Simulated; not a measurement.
The gradient vanishes at this geometry of SiCBr2.

```xyz
4

Si     0.3598     0.0000     0.2150
C     -0.7156     0.0000     1.6107
Br     2.0121     0.0000    -1.2521
Br    -1.8091     0.0000    -0.5736
```
Charge 0, spin multiplicity 1.

Q: A frequency calculation with PBE-D3(BJ)/def2-TZVP, restricted as run follows. What does it show?

A: Minimum. Harmonic wavenumbers (cm⁻¹): 87, 90, 162, 329, 398, 940. The finite-difference Hessian keeps the D3 coordination weights fixed. Another start of this set ends 26.4 kcal/mol lower at this level (planar, 4 bonds (1 Br with 1 neighbour, 1 Br with 2 neighbours, 1 C with 3 neighbours, 1 Si with 2 neighbours); Cs).
